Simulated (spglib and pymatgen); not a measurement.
TlNiO₃ in Pnma

```cif
data_Ni4O12Tl4
_chemical_formula_sum 'Tl4 Ni4 O12'
_space_group_name_H-M_alt 'Pnma'
_space_group_IT_number 62
_space_group_name_Hall '-P 2ac 2n'
_cell_length_a 5.45558
_cell_length_b 7.74744
_cell_length_c 5.32786
_cell_angle_alpha 90.000
_cell_angle_beta 90.000
_cell_angle_gamma 90.000
loop_
_space_group_symop_operation_xyz
  'x, y, z'
  '-x, -y, -z'
  '-x+1/2, -y, z+1/2'
  'x+1/2, y, -z+1/2'
  'x+1/2, -y+1/2, -z+1/2'
  '-x+1/2, y+1/2, z+1/2'
  '-x, y+1/2, -z'
  'x, -y+1/2, z'
loop_
_atom_site_label
_atom_site_type_symbol
_atom_site_symmetry_multiplicity
_atom_site_Wyckoff_symbol
_atom_site_fract_x
_atom_site_fract_y
_atom_site_fract_z
_atom_site_occupancy
Tl1 Tl 4 c 0.04992 0.25000 0.98338 1
Ni1 Ni 4 b 0.00000 0.00000 0.50000 1
O1 O 4 c 0.45454 0.25000 0.10719 1
O2 O 8 d 0.20589 0.55871 0.20381 1
```

Problem. How many optical modes are there at Γ, of which symmetry, and which show in IR and Raman spectra?

Solution. Point group mmm, 20 atoms in the primitive cell, 60 modes. Γ = 7Ag + 5B1g + 7B2g + 5B3g + 8Au + 10B1u + 8B2u + 10B3u. Acoustic: B1u + B2u + B3u. IR active: 9B1u + 7B2u + 9B3u. Raman active: 7Ag + 5B1g + 7B2g + 5B3g. Silent: 8Au. (Labels as in phonopy's character tables, standard setting.)

Problem. Can this crystal be polar, piezoelectric or chiral, and how many independent tensor components has it?

Solution. 
| Quantity | Result |
|---|---|
| Point group | mmm |
| Centre of inversion | yes |
| Chiral (Sohncke) group | no |
| Spontaneous polarisation | forbidden |
| Dielectric tensor | 3 independent; non-zero ε11, ε22, ε33 |
| Piezoelectric tensor | all zero |
| Elastic tensor | 9 independent; non-zero C11, C12, C13, C22, C23, C33, C44, C55, C66 |

(Cartesian frame: a along x, b in the xy plane; Voigt indices.)

Structure: Materials Project mp-18001, relaxed with DFT. (spglib and pymatgen; tolerance 0.01 Å.)
